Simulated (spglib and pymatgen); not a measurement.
Space group P-4n2 (No. 118); a = 7.906 Å, b = 7.906 Å, c = 9.202 Å, α = 90.00°, β = 90.00°, γ = 90.00°

```
atom  site  symmetry       x       y       z
----  ----  --------  ------  ------  ------
Zn      4h       2..  0.5000  0.0000  0.0181
Zn      2b      -4..  0.0000  0.0000  0.5000
P       4g       ..2  0.7434  0.2434  0.2500
S       8i         1  0.2477  0.5231  0.1384
S       8i         1  0.7643  0.0335  0.1254
```

Decompose the zone-centre vibrations into irreducible representations and say which are IR or Raman active.

Point group -42m, 26 atoms in the primitive cell, 78 modes. Γ = 8A1 + 9A2 + 9B1 + 10B2 + 21E. Acoustic: B2 + E. IR active: 9B2 + 20E. Raman active: 8A1 + 9B1 + 9B2 + 20E. Silent: 9A2. (Labels as in phonopy's character tables, standard setting.)

Structure: Materials Project mp-30311, relaxed with DFT. (spglib and pymatgen; tolerance 0.01 Å.)
